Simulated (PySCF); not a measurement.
Gas-phase reaction: B(CH3)3 + 3 O ⇌ B(OCH3)3

Method: PySCF energies plus ideal-gas RRHO corrections (1 bar). † marks an energy on the PBE0/def2-TZVP geometry and frequencies; other levels use their own. MP2 freezes the core. 6-31G* has spherical d functions here. Open shells (unrestricted): O (multiplicity 3, electronic degeneracy 9); the rest are closed-shell singlets. Spin-orbit splitting is ignored; it lowers the true energy and changes the entropy of O. B3LYP is the form with VWN-RPA correlation. Methyl groups turn as free rotors in B(CH3)3. MP2 isn't extrapolated to the basis-set limit; its ΔH°(298 K) is -1521.9 kJ in def2-SVP and -1572.7 kJ in def2-TZVPP. The harmonic model lacks anharmonicity and excited electronic states, which grow with temperature; levels with a mode under 35 cm⁻¹ are left out. Internal rotation in B(OCH3)3 is treated as a harmonic vibration of one conformer, which makes the entropy rough.

ΔH° and ΔS° at 298 K: B3LYP/6-31G* -1520 kJ, -395 J/K; BLYP/def2-TZVP† -1532 kJ, -404 J/K; HF/6-31G* -887 kJ, -416 J/K; MP2/def2-SVP† -1522 kJ, -404 J/K; MP2/def2-TZVPP† -1573 kJ, -404 J/K; PBE/def2-TZVP† -1589 kJ, -404 J/K.

### Question
With the heat capacities included, give log10 K (1 bar) at 600, 800, 1400, 1600, 1800 K from B3LYP/6-31G*, BLYP/def2-TZVP†, HF/6-31G*, MP2/def2-SVP†, MP2/def2-TZVPP†, PBE/def2-TZVP†.

### Answer
```csv
T (K),B3LYP/6-31G*,BLYP/def2-TZVP†,HF/6-31G*,MP2/def2-SVP†,MP2/def2-TZVPP†,PBE/def2-TZVP†
600,111.5,112.1,55.3,111.2,115.6,117.0
800,78.3,78.6,35.9,78.0,81.3,82.3
1400,35.8,35.7,10.9,35.3,37.2,37.8
1600,28.7,28.6,6.8,28.2,29.9,30.4
1800,23.2,23.0,3.6,22.8,24.2,24.7
```
